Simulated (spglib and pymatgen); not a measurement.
Space group Pbcm (No. 57); a = 5.792 Å, b = 11.333 Å, c = 5.574 Å, α = β = γ = 90.00°

```csv
atom,site,symmetry,x,y,z
Ho,4d,..m,0.1622,0.0156,0.2500
Ho,4d,..m,0.4003,0.3325,0.2500
Al,4c,2..,0.0692,0.7500,0.0000
Al,4d,..m,0.6616,0.0982,0.2500
```

The cell is strained by +2 % along [111]; perpendicular directions and fractional coordinates are kept.

**Question.** Give the symmetry of the changed crystal and its independent sites.

**Answer.** Triclinic, point group -1 (order 2, from 8), Pearson symbol aP16. Sites in one of the equivalent settings:

Space group P-1 (No. 2); a = 5.5918 Å, b = 5.8121 Å, c = 11.4842 Å, α = 89.23°, β = 89.25°, γ = 89.62°

```tsv
atom	site	symmetry	x	y	z
Ho	2i	1	0.7500	0.1622	0.4844
Ho	2i	1	0.2500	0.1622	0.0156
Ho	2i	1	0.7500	0.4003	0.1675
Ho	2i	1	0.2500	0.4003	0.3325
Al	2i	1	0.5000	0.0692	0.7500
Al	2i	1	0.0000	0.0692	0.7500
Al	2i	1	0.2500	0.3384	0.5982
Al	2i	1	0.2500	0.6616	0.0982
```

The structure is the DFT-relaxed one (GGA, GGA+U or r2SCAN) of Materials Project entry mp-1188420. By spglib and pymatgen, symprec 0.01 Å.
